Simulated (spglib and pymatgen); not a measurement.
Space group P6₃/mmc (No. 194); a = b = 7.9013 Å, c = 19.7139 Å, α = β = 90.00°, γ = 120.00°

| atom | site | symmetry | x | y | z |
|---|---|---|---|---|---|
| Rb | 12k | .m. | 0.3318 | 0.1659 | 0.0812 |
| Rb | 6h | mm2 | 0.5183 | 0.0366 | 0.2500 |
| I | 4f | 3m. | 0.3333 | 0.6667 | 0.0877 |
| I | 2b | -6m2 | 0.0000 | 0.0000 | 0.2500 |
| O | 4f | 3m. | 0.6667 | 0.3333 | 0.1592 |
| O | 2a | -3m. | 0.0000 | 0.0000 | 0.0000 |

Problem. Which reflections appear in the electron diffraction pattern down [211]?

Solution. one of each Friedel pair, out to 0.51 1/Å (kinematic intensities, thin crystal, no double diffraction; above 0.5 % of the strongest):

| hkl | g (1/Å) | d (Å) | I (%) |
|---|---|---|---|
| 1 -1 -1 | 0.155 | 6.464 | 0.9 |
| 0 1 -1 | 0.155 | 6.464 | 0.9 |
| 1 -2 0 | 0.253 | 3.951 | 5.8 |
| 2 -2 -2 | 0.309 | 3.232 | 43 |
| 0 2 -2 | 0.309 | 3.232 | 43 |
| 2 0 -4 | 0.356 | 2.811 | 46 |
| 2 -3 -1 | 0.390 | 2.564 | 0.6 |
| 1 -3 1 | 0.390 | 2.564 | 0.6 |
| 3 -2 -4 | 0.437 | 2.290 | 1.3 |
| 1 2 -4 | 0.437 | 2.290 | 1.3 |
| 3 -1 -5 | 0.462 | 2.163 | 1.1 |
| 2 1 -5 | 0.462 | 2.163 | 1.1 |
| 3 -3 -3 | 0.464 | 2.155 | 0.9 |
| 0 3 -3 | 0.464 | 2.155 | 0.9 |
| 2 -4 0 | 0.506 | 1.975 | 100 |

Structure: Materials Project mp-29019, relaxed with DFT. Worked out with spglib and pymatgen to 0.01 Å.
